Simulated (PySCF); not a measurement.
Gas-phase reaction: 2 BCl2NH2 + NH ⇌ BCl3.NH3 + N2 + BH2Cl

Method: PySCF energies plus ideal-gas RRHO corrections (1 bar). † marks an energy on the PBE0/def2-TZVP geometry and frequencies; other levels use their own. MP2 and CCSD(T) freeze the core. Open shells (unrestricted): NH (multiplicity 3); the rest are closed-shell singlets. Adducts (BCl3.NH3) have no counterpoise correction, and HF, PBE, BLYP, B3LYP and PBE0 lack dispersion. BCl2NH2, BCl3.NH3, BH2Cl: computed as isolated molecules; such fragments, hydroxides, amides, oligomers or adducts are transient or little studied in the gas. MP2 isn't extrapolated to the basis-set limit. CCSD(T) isn't extrapolated to the basis-set limit.

| level | ΔH°(298 K), kJ |
|---|---|
| CCSD(T)/def2-TZVPP† | [?] |
| MP2/def2-SVP† | -182 |
| PBE/def2-SVP | [?] |
| PBE/def2-TZVP† | -146 |
| r2SCAN/def2-TZVP† | [?] |
| ωB97M-V/def2-TZVP† | -156 |

Question: Some entries are withheld; supply them.

Answer: 
- CCSD(T)/def2-TZVPP†, ΔH°(298 K), kJ: -162
- PBE/def2-SVP, ΔH°(298 K), kJ: -147
- r2SCAN/def2-TZVP†, ΔH°(298 K), kJ: -118
